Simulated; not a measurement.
**Bands, cutoff and cost in G0W0 for MgI2 (layers cut from the bulk crystal)**

How do accuracy and time trade against each other in G0W0 on MgI2 (layers cut from the bulk crystal)?

Main program and level: unnamed code; G0W0 on PBE, plane waves, PAW; PAW set soft_1.

## (1) Starting point

The cell holds 9 atoms: 6 I and 3 Mg. Its edges and angles: a = 4.128 Å, b = 4.128 Å, c = 57.300 Å, α = 90.0°, β = 90.0°, γ = 120.0°. It derives from MgI2. Regions: layer 1, 3 atoms (2 I and 1 Mg); layer 2, 3 atoms (2 I and 1 Mg); layer 3, 3 atoms (2 I and 1 Mg). Vacuum lies along c.

The structure was relaxed with PBE-D3(BJ). The runs that relaxed it are not among those shown. Spin-orbit coupling is left out unless a step names it. The Coulomb interaction is cut off across the vacuum.

## (2) 414 empty bands, screening to 36 eV

G0W0 replaces the xc potential by the self-energy, built once from these orbitals. Only a window of levels is corrected, while the sums run over the empty bands that the input names. This step takes PAW set soft_1 files.

File input.yaml:

```yaml
crystal:
  lattice:
    - [4.128293929, 0.0, 0.0]
    - [-2.0641469645, 3.5752074168, 0.0]
    - [0.0, 0.0, 57.3]
  atoms:
    - { symbol: I, position: [0.6666666667, 0.3333333333, 0.3513382712] }
    - { symbol: Mg, position: [0.0, 0.0, 0.3806744488] }
    - { symbol: I, position: [0.3333333333, 0.6666666667, 0.4099467153] }
    - { symbol: I, position: [0.6666666667, 0.3333333333, 0.470761918] }
    - { symbol: Mg, position: [0.0, 0.0, 0.5] }
    - { symbol: I, position: [0.3333333333, 0.6666666667, 0.529238082] }
    - { symbol: I, position: [0.6666666667, 0.3333333333, 0.5900532847] }
    - { symbol: Mg, position: [0.0, 0.0, 0.6193255512] }
    - { symbol: I, position: [0.3333333333, 0.6666666667, 0.6486617288] }
  periodic: [true, true, false]
kpoints:
  mp_grid: { grid: [6, 6, 1] }
hamiltonian:
  xc: pbe
  pseudopotentials: { kind: paw, paw: { folder: soft_1 } }
scf:
  occupations: { method: fixed }
gw:
  n_empty_bands: 414
  ecut_chi: 36
  qp_bands: [v3, c3]
  qp_kpoints: band_edges
  screening: { model: contour_deformation }
```

On the command line:

```console
dft run input.yaml --threads 3 --pin off --max-ram 92160MiB --backend cuda --events-out ev --progress --plain --runs-dir out --devices 1 --max-vram 13GiB
```

Numbers of over 12 decimals in the logs are rounded to 6 here.

Output:

```text
GPUs: using 1 of 1 available (devices: 1).
Engine: dft, x86_64-unknown-linux-gnu
Pseudopotentials: kind: paw
Pseudopotential: I, paw, valence charge 17, recommended cutoff 420 eV (normal), soft_1/I.paw
Pseudopotential: Mg, paw, valence charge 10, recommended cutoff 420 eV (normal), soft_1/Mg.paw
Functional definition: PBE
  parameter kappa = 0.804
  parameter beta = 0.066725
  exchange = pbe_x(kappa = kappa, mu = beta*pi^2/3)
  correlation = pbe_c(beta = beta)
device memory: the entry about to start is reckoned to put 5.8 GiB on a device that reports 48.0 GiB free (of which the cap on the GPU budget leaves the run 13.0 GiB)
GPU FFT provider: cuFFT
GPU libraries: cuBLAS 13.8.2, cuFFT 12.4.0, cuSOLVER 12.3.4
Crystal: 9 atoms, lattice volume = 845.720 Å³
Basis set: ecut = 420 eV, 16331 PW (Γ)
Bands: 80, of which v1, the nominal top of the filled ones, is band 66 counted from 1 (65 counted from 0)
Symmetry: 12 space group operations
Space group: P-3m1 (ITA 164), of the structure as read, at distance tolerance 9.5e-5 Å
k-points: 7 of 36
Non-local potential: I, projectors of the file, l = 0: 2, l = 1: 2, l = 2: 2, l = 3: 1
Non-local potential: Mg, projectors of the file, l = 0: 3, l = 1: 2, l = 2: 1
PAW form: soft (Blöchl's): semilocal exchange-correlation on the pseudo side does not see the compensation charge
PAW one-centre angular grid: I, 590 points (default); XC on 64 Gauss nodes
PAW one-centre angular grid: Mg, 110 points (default); XC on 64 Gauss nodes
Initial density: superposition of atomic densities (neutral atoms: chi_scale 0, normalization atom)
Initial wavefunctions: pseudopotential atomic-orbital guess
GPU buffer pool allocated for 345600 grid points (all kernels)
GPU transforms: local potential and band sums: pruned to the plane-wave sphere, on 27×27×384
Functional: x = pbe(κ = 0.804, μ = 0.219515), c = pbe(β = 0.066725)
iter 1 solved again at ethr=1.25e-3 eV; its pass at ethr=3.10e-3 eV (dr2=1.65e0 eV) is discarded
SCF iter   1: F=—  HF=-50859.333049 eV  |F-HF|=—  |Δ(HF+E_count)|=         —  Δρ=9.97e-3  dr2=1.61e0  ethr=1.25e-3  ⟨swp⟩=2.0  Hψ=2872  notcnv=0  defer=78
preconditioner: auto → Resta (q_TF=auto, 2.002 Å⁻¹)  ε∞=1.7  [insulator: Δε(μ)=3.916 eV  Ē_g=10.756 eV  n_scr=138 (ndim 8)  ℏωp=8.8 eV  f_vac=0.639  ε∞_Penn≈1.7  vacuum switching on, ρ_ref=8.4e-3 e/Å³]
SCF iter   2: F=—  HF=-50858.983229 eV  |F-HF|=—  |Δ(HF+E_count)|=   3.50e-1  Δρ=4.91e-3  dr2=2.52e-1  ethr=1.22e-3  ⟨swp⟩=3.0  Hψ=767  notcnv=0  defer=81
SCF iter   3: F=—  HF=-50858.964667 eV  |F-HF|=—  |Δ(HF+E_count)|=   1.86e-2  Δρ=1.67e-3  dr2=4.80e-2  ethr=1.91e-4  ⟨swp⟩=3.6  Hψ=900  notcnv=0  defer=84
SCF iter   4: F=—  HF=-50858.959455 eV  |F-HF|=—  |Δ(HF+E_count)|=   5.21e-3  Δρ=5.06e-4  dr2=2.38e-3  ethr=3.64e-5  ⟨swp⟩=3.7  Hψ=852  notcnv=0  defer=84
SCF iter   5: F=—  HF=-50858.960031 eV  |F-HF|=—  |Δ(HF+E_count)|=   5.76e-4  Δρ=1.36e-4  dr2=1.96e-4  ethr=1.80e-6  ⟨swp⟩=3.0  Hψ=851  notcnv=0  defer=84
SCF iter   6: F=—  HF=-50858.960089 eV  |F-HF|=—  |Δ(HF+E_count)|=   5.88e-5  Δρ=5.99e-5  dr2=1.22e-4  ethr=1.49e-7  ⟨swp⟩=4.0  Hψ=1185  notcnv=0  defer=84
SCF iter   7: F=—  HF=-50858.960077 eV  |F-HF|=—  |Δ(HF+E_count)|=   1.22e-5  Δρ=1.88e-5  dr2=4.83e-6  ethr=9.27e-8  ⟨swp⟩=2.9  Hψ=676  notcnv=0  defer=84
SCF iter   8: F=—  HF=-50858.960078 eV  |F-HF|=—  |Δ(HF+E_count)|=   9.73e-7  Δρ=4.30e-6  dr2=2.54e-7  ethr=3.66e-9  ⟨swp⟩=3.3  Hψ=909  notcnv=0  defer=84
SCF iter   9: F=-50858.960078 eV  HF=-50858.960078 eV  |F-HF|=1.08e-9  |Δ(HF+E_count)|=   1.51e-7  Δρ=1.74e-6  dr2=5.96e-8  ethr=7.58e-11  ⟨swp⟩=32.9  Hψ=4561  notcnv=0
SCF 1 converged in 9 iterations: F = -50858.960078 eV  dr2 = 5.96e-8
  greatest PAW one-centre occupation: 1.000 electrons in one spin orbital (limit 2), on the Mg atom at site 4 (counted from 0), in its partial waves of l = 0
device memory: the entry about to start is reckoned to put 6.6 GiB (of the 6.9 GiB reckoned in all, the device holds 0.2 GiB already) on a device that reports 54.5 GiB free (of which the cap on the GPU budget leaves the run 12.8 GiB)
NSCF: frozen V_eff on 7 k-points
the band table was solved once the SCF had ended and its energy, with any forces and stress, was formed, with the checks that follow a solve (3022 applications of the Hamiltonian). They found nothing against the state; the energy, forces and stress were not computed again (output.eigenvalues in the input reference)
device memory: the entry about to start is reckoned to put 7.8 GiB on a device that reports 55.2 GiB free (of which the cap on the GPU budget leaves the run 13.0 GiB)
NSCF: frozen V_eff on 7 k-points
G₀W₀ screening: q 1/7
[... further progress lines ...]
SCF converged after 9 iterations
Free energy (F): -50858.960078 eV
Harris-Foulkes:  -50858.960078 eV  (|F-HF|=1.08e-9)
Internal energy: -50858.960078 eV  (E = F + TS)
E sigma→0 (E₀):  -50858.960078 eV
Fermi energy:    -6.325786 eV
--- Per-component energies (eV) ---
  E_band       = -4849.850773
  E_kinetic    = 1168.623797
  E_local      = -834654.813224  (includes V_loc(G=0)·N_el)
  E_nonlocal   = 1280.758589
  E_hartree    = 415120.130196
  E_xc         = -728.256738
  E_vxc        = -770.598754  (∫ρ·V_xc dr)
  E_paw        = -29611.630474  (= ΣΔE_a)
  E_vpaw       = -2114.075252  (= ΣTr[D̂ρ^β])
  E_aug_tail   = -0.015416  (compensation charges beyond the density's cutoff)
  E_ewald      = 396566.243193
  E_smearing   = -0.000000  (= −TS)
  E_closure    = 0.000000  (closes the sum)
  Σ components = -50858.960078   (vs F -50858.960078, Δ=0.00e0)
--- Band table (eV; the first three rows and the last of 7) ---
  k-point 0: bands = [... 62 lower, -6.3511, -6.3511, -6.3258, -6.3258, -2.4256, -2.1171, -1.7201 (-1.7201°), -1.4351 (-1.4351°), ... 10 higher]
  k-point 1: bands = [... 62 lower, -6.5178, -6.4944, -6.4440, -6.3965, -1.6591 (-1.6591°), -1.5783 (-1.5783°), -1.4603 (-1.4603°), -0.8459 (-0.8460°), ... 10 higher]
  k-point 2: bands = [... 62 lower, -6.7963, -6.7903, -6.6987, -6.6284, -2.4001, -2.2434, -2.1373, -1.1019, ... 10 higher]
  k-point 6: bands = [... 62 lower, -7.1677, -7.1677, -6.9282, -6.9282, -2.2837, -1.9578, -1.5967, -0.3846, ... 10 higher]
  ° read free of the cell's end (the report's vacuum.weakly_bound_levels)
--- G₀W₀: contour deformation, 6 samples at zero and on the imaginary axis and 1 off it, 36 q-points, 414 empty bands' worth ---
  eigenvalues of the whole cell's RPA ε∞ on this k-mesh (on a slab, of 1 + 4πα/V) = 1.2616, 2.1594, 2.1594; static W/v taken at q = 0 is 0.561714
  bands read: the sum over 480 bands ends inside a degenerate multiplet in 1 slot, whose members it reads at an even weight; the widest, k=0: bands 480 to 481 (counted from 1) at 1/2 each
  gw.qp_kpoints: band_edges: 6 of 7 stored k-points solved, in 1 pass; an edge of the gap read off the rows below is read off those points alone
    valence top: of the k-points left out ik 5 came nearest to being solved in a further pass, in band 66 (counted from 1, as in the quasiparticle table): it holds the edge there only if its correction is more favourable than any solved in that band by at least 0.530 eV; those differ by 0.108 eV
    conduction bottom: of the k-points left out ik 5 came nearest to being solved in a further pass, in band 67 (counted from 1, as in the quasiparticle table): it holds the edge there only if its correction is more favourable than any solved in that band by at least 0.577 eV; those differ by 0.217 eV
    ik  band        ε_KS         Σx   Σc(E_QP)       V_xc       Z   E_QP_lin       E_QP  E_QP is
     0    64     -6.3511   -17.7512     1.9669   -15.0515  0.8020    -7.0909    -7.0839  root
     0    65     -6.3258   -17.7687     1.9824   -15.0875  0.8029    -7.0308    -7.0246  root
     0    66     -6.3258   -17.7687     1.9824   -15.0875  0.8029    -7.0308    -7.0246  root
     0    67     -2.4256    -7.0726    -3.1307   -11.1124  0.8270    -1.5075    -1.5165  root
     0    68     -2.1171    -6.9880    -3.0572   -11.0183  0.8267    -1.1331    -1.1441  root
     0    69     -1.7201    -7.2490    -3.2075   -11.4767  0.8210    -0.6874    -0.7000  root
     1    64     -6.4944   -17.5709     2.0450   -14.8009  0.8009    -7.2263    -7.2193  root
     1    65     -6.4440   -17.6760     1.9902   -14.9388  0.8011    -7.1985    -7.1910  root
     1    66     -6.3965   -17.7292     2.0051   -15.0194  0.8022    -7.1075    -7.1011  root
     1    67     -1.6591    -7.6374    -3.2206   -11.9336  0.8160    -0.5690    -0.5834  root
     1    68     -1.5783    -7.3987    -3.1732   -11.6699  0.8167    -0.4647    -0.4803  root
     1    69     -1.4603    -7.3799    -3.2703   -11.7426  0.8140    -0.3523    -0.3678  root
     2    64     -6.7903   -17.2954     2.1059   -14.4069  0.7976    -7.5815    -7.5729  root
     2    65     -6.6987   -17.4701     2.0460   -14.6296  0.7983    -7.5021    -7.4932  root
     2    66     -6.6284   -17.5466     2.0564   -14.7444  0.7997    -7.3816    -7.3741  root
     2    67     -2.4001    -6.5862    -3.1202   -10.6649  0.8174    -1.4311    -1.4417  root
     2    68     -2.2434    -6.5330    -3.1161   -10.6555  0.8163    -1.2248    -1.2371  root
     2    69     -2.1373    -6.4273    -3.1836   -10.5796  0.8159    -1.1573    -1.1686  root
     3    64     -6.9319   -17.2959     2.1274   -14.3574  0.7959    -7.7526    -7.7431  root
     3    65     -6.8271   -17.3831     2.0761   -14.4896  0.7968    -7.6541    -7.6445  root
     3    66     -6.7499   -17.4631     2.0842   -14.6118  0.7984    -7.5250    -7.5169  root
     3    67     -2.7365    -6.5427    -3.0560   -10.5252  0.8191    -1.8006    -1.8100  root
     3    68     -2.7180    -6.3920    -3.0087   -10.3521  0.8194    -1.7563    -1.7666  root
     3    69     -2.6460    -6.4240    -3.0436   -10.4016  0.8187    -1.7022    -1.7119  root
[...]
4    68     -1.5312    -7.6164    -3.2439   -12.0409  0.8086    -0.3314    -0.3507  root
     4    69     -1.5018    -7.5096    -3.2909   -11.9569  0.8082    -0.3271    -0.3455  root
     6    64     -7.1677   -17.0262     2.1585   -13.9697  0.7926    -8.0783    -8.0656  root
     6    65     -6.9282   -17.2993     2.1365   -14.3564  0.7960    -7.7439    -7.7345  root
     6    66     -6.9282   -17.2993     2.1365   -14.3564  0.7960    -7.7439    -7.7345  root
     6    67     -2.2837    -6.4361    -3.0718   -10.4408  0.8175    -1.3407    -1.3508  root
     6    68     -1.9578    -6.8364    -3.1024   -11.0032  0.8139    -0.8790    -0.8934  root
     6    69     -1.5967    -7.4557    -3.2408   -11.8530  0.8088    -0.4220    -0.4403  root
```

It took 40 s on 1 × NVIDIA H100 80GB HBM3 (shared by 6 runs) with 3 threads of AMD EPYC 7R13 (Zen 3), shared host; peak memory 2.5 GiB; 61 s of CPU time.

In the SCF lines HF is the Harris–Foulkes energy and dr2 the Hartree energy of the density residual, in eV; the loop may stop once dr2 is under the threshold and the program's other checks hold. Hψ counts applications of the Hamiltonian.

This step gave:

```
bands summed                                 : 480
plane waves in the screening matrix          : 369
q-points in the mesh                         : 36
G0W0 gap on the mesh                         : 5.215 eV
k of the valence top                         : 0, 0, 0
k of the conduction bottom                   : 0, -0.5, 0
starting gap on the mesh                     : 3.589 eV
Z at the valence top                         : 0.8029
Z at the conduction bottom                   : 0.8191
least direct G0W0 gap on the computed points : 5.508 eV
```

The gap on the mesh goes from 3.59 eV to 5.21 eV, a correction of +1.63 eV. Between the two edge states, bare exchange in place of the xc potential would open the gap by 6.66 eV, and correlation takes back 5.04 eV.

## (3) 1006 empty bands, screening to 65 eV

Another rung: the empty bands reach about as high as the screening cutoff, so the two stay in balance.

Edit input.yaml of step 2 so:

```diff
@@ -23,5 +23,6 @@
   occupations: { method: fixed }
+  convergence: { dr2_threshold: 1.0e-10 }
 gw:
-  n_empty_bands: 414
-  ecut_chi: 36
+  n_empty_bands: 1006
+  ecut_chi: 65.0
   qp_bands: [v3, c3]
```

Output:

```text
GPUs: using 1 of 1 available (devices: 1).
[...]
GPU FFT provider: cuFFT
GPU libraries: cuBLAS 13.8.2, cuFFT 12.4.0, cuSOLVER 12.3.4
Crystal: 9 atoms, lattice volume = 845.720 Å³
Basis set: ecut = 420 eV, 16331 PW (Γ)
Bands: 80, of which v1, the nominal top of the filled ones, is band 66 counted from 1 (65 counted from 0)
[... 1 set-up line left out ...]
[...]
k-points: 7 of 36
[...]
GPU buffer pool allocated for 345600 grid points (all kernels)
[...]
SCF iter  12: F=-50858.960078 eV  HF=-50858.960078 eV  |F-HF|=5.38e-10  |Δ(HF+E_count)|=  3.64e-11  Δρ=3.55e-8  dr2=1.32e-11  ethr=1.00e-12  ⟨swp⟩=32.0  Hψ=4239  notcnv=0
SCF 1 converged in 12 iterations: F = -50858.960078 eV  dr2 = 1.32e-11
[...]
NSCF: frozen V_eff on 7 k-points
[...]
G₀W₀ screening: q 1/7
[... further progress lines ...]
SCF converged after 12 iterations
Free energy (F): -50858.960078 eV
[...]
Internal energy: -50858.960078 eV  (E = F + TS)
E sigma→0 (E₀):  -50858.960078 eV
Fermi energy:    -6.325795 eV
[...]
--- Band table (eV; the first three rows and the last of 7) ---
  k-point 0: bands = [... 62 lower, -6.3510, -6.3510, -6.3258, -6.3258, -2.4255, -2.1171, -1.7202 (-1.7202°), -1.4351 (-1.4351°), ... 10 higher]
  k-point 1: bands = [... 62 lower, -6.5178, -6.4944, -6.4439, -6.3965, -1.6591 (-1.6591°), -1.5783 (-1.5783°), -1.4603 (-1.4603°), -0.8459 (-0.8459°), ... 10 higher]
  k-point 2: bands = [... 62 lower, -6.7963, -6.7903, -6.6986, -6.6285, -2.4001, -2.2434, -2.1373, -1.1019, ... 10 higher]
  k-point 6: bands = [... 62 lower, -7.1676, -7.1676, -6.9282, -6.9282, -2.2837, -1.9577, -1.5968, -0.3846, ... 10 higher]
  ° read free of the cell's end (the report's vacuum.weakly_bound_levels)
[...]
0    64     -6.3510   -17.7512     1.6493   -15.0515  0.7956    -7.4162    -7.4013  root
     0    65     -6.3258   -17.7687     1.6624   -15.0875  0.7964    -7.3580    -7.3445  root
     0    66     -6.3258   -17.7687     1.6624   -15.0875  0.7964    -7.3580    -7.3445  root
     0    67     -2.4255    -7.0727    -3.2716   -11.1124  0.8265    -1.6514    -1.6574  root
     0    68     -2.1171    -6.9880    -3.2099   -11.0182  0.8260    -1.2893    -1.2968  root
     0    69     -1.7202    -7.2491    -3.3838   -11.4767  0.8200    -0.8682    -0.8764  root
     1    64     -6.4944   -17.5709     1.7359   -14.8009  0.7947    -7.5428    -7.5284  root
     1    65     -6.4439   -17.6760     1.6776   -14.9388  0.7947    -7.5189    -7.5035  root
[...]
6    66     -6.9282   -17.2993     1.8470   -14.3564  0.7902    -8.0419    -8.0241  root
     6    67     -2.2837    -6.4362    -3.2739   -10.4408  0.8155    -1.5471    -1.5530  root
     6    68     -1.9577    -6.8364    -3.3219   -11.0032  0.8117    -1.1042    -1.1129  root
     6    69     -1.5968    -7.4557    -3.4852   -11.8530  0.8062    -0.6739    -0.6847  root
```

The job ended after 87 s (1 × NVIDIA H100 80GB HBM3 (shared by 6 runs) with 3 threads; peak memory 4.8 GiB; 2.3 min of CPU time).

Numbers from this step:

* bands summed: 1072
* plane waves in the screening matrix: 1029
* q-points in the mesh: 36
* G0W0 gap on the mesh: 5.341 eV
* k of the valence top: 0, 0, 0
* k of the conduction bottom: 0, -0.5, 0
* starting gap on the mesh: 3.589 eV
* Z at the valence top: 0.7964
* Z at the conduction bottom: 0.8176
* least direct G0W0 gap on the computed points: 5.687 eV

Against the run with 6×6×1 mesh, 414 empty bands, screening to 36 eV, PAW set soft_1 files, the gap moves by +0.13 eV.

## (4) Side by side

Times are wall times on 1 × NVIDIA H100 80GB HBM3 (shared by 6 runs) with 3 threads of AMD EPYC 7R13 (Zen 3), shared host, good to a factor of about two.

| mesh | files | frequency | bands summed | cutoff (eV) | start (eV) | G0W0 (eV) | time | host memory (GiB) |
| --- | --- | --- | --- | --- | --- | --- | --- | --- |
| 6×6×1 | PAW set soft_1 | contour deformation | 480 | 36 | 3.589 | 5.215 | 40 s | 2.5 |
| 6×6×1 | PAW set soft_1 | contour deformation | 1072 | 65 | 3.589 | 5.341 | 87 s | 4.8 |

The parts of the quasiparticle energy at the two band edges (eV; QP = start + Σx + Σc − Vxc):

| run | edge | start | Σx | Σc | Vxc | Z | QP |
| --- | --- | --- | --- | --- | --- | --- | --- |
| 480 bands | valence top | -6.33 | -17.77 | 1.98 | -15.09 | 0.80 | -7.02 |
| 480 bands | conduction bottom | -2.74 | -6.54 | -3.06 | -10.53 | 0.82 | -1.81 |
| 1072 bands | valence top | -6.33 | -17.77 | 1.66 | -15.09 | 0.80 | -7.34 |
| 1072 bands | conduction bottom | -2.74 | -6.54 | -3.25 | -10.53 | 0.82 | -2.00 |

## (5) Results

| Property | Result |
| --- | --- |
| 480 bands, 36 eV | 5.215 eV |
| 1072 bands, 65 eV | 5.341 eV |
| estimated limit in bands and cutoff | 5.44 eV |
| mesh and start | 6×6×1, PBE |

In words: A line in one over the bands through the two rungs gives 5.44 eV, +0.10 eV from the top rung; with two points alone it is an unchecked estimate. The rungs stand 0.23 eV (480 bands) and 0.10 eV (1072 bands) from it. From 480 to 1072 bands the gap moves by +0.13 eV while the time grows 2.2-fold. Σc changes by −0.32 eV at the valence top and −0.19 eV at the conduction bottom, so the levels themselves move more than the gap between them. The mesh in the plane is coarse for a sheet; gap and any exciton binding can still move on denser ones. The many-body steps are scalar-relativistic: spin-orbit coupling is not in them.

[Paths, hosts, dates, memory and timing lines, banners, echoed tables and standing remarks are left out of the program output.]

[Logs are printed without paths, hosts, clocks, repeated set-up lines and the standing remarks that a program may print on its own settings, such as how far it seeks lower states.]

[Runs of the session that timed out or met a known fault of the program may be left out.]

[Cells called generated may have been cut or substituted from an entry of the Crystallography Open Database or the Materials Project.]

[Hosts, paths, dates, database ids (printed as entryN), source tags and the programs' standing remarks are cut or masked in the printed files.]
